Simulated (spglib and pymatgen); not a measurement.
**LaHg2 in P6/mmm**

Space group P6/mmm (No. 191); a = 5.065 Å, b = 5.065 Å, c = 3.556 Å, α = 90.00°, β = 90.00°, γ = 120.00°

| atom | site | symmetry | x | y | z |
|---|---|---|---|---|---|
| La | 1a | 6/mmm | 0.0000 | 0.0000 | 0.0000 |
| Hg | 2d | -6m2 | 0.3333 | 0.6667 | 0.5000 |

In the conventional cell, repeated periodically, the Hg atom at (0.3333, 0.6667, 0.5000) of the first cell is replaced by Sc; no atom relaxes.

What space group results, and how do the sites split?

Hexagonal, point group -6m2 (order 12, from 24), Pearson symbol hP3. Sites in one of the equivalent settings:

Space group P-6m2 (No. 187); a = b = 5.0648 Å, c = 3.5561 Å, α = β = 90.00°, γ = 120.00°

| atom | site | symmetry | x | y | z |
|---|---|---|---|---|---|
| La | 1a | -6m2 | 0.0000 | 0.0000 | 0.0000 |
| Hg | 1f | -6m2 | 0.6667 | 0.3333 | 0.5000 |
| Sc | 1d | -6m2 | 0.3333 | 0.6667 | 0.5000 |

Coordinates from mp-11463 of the Materials Project (computed, not measured). Worked out with spglib and pymatgen to 0.01 Å.
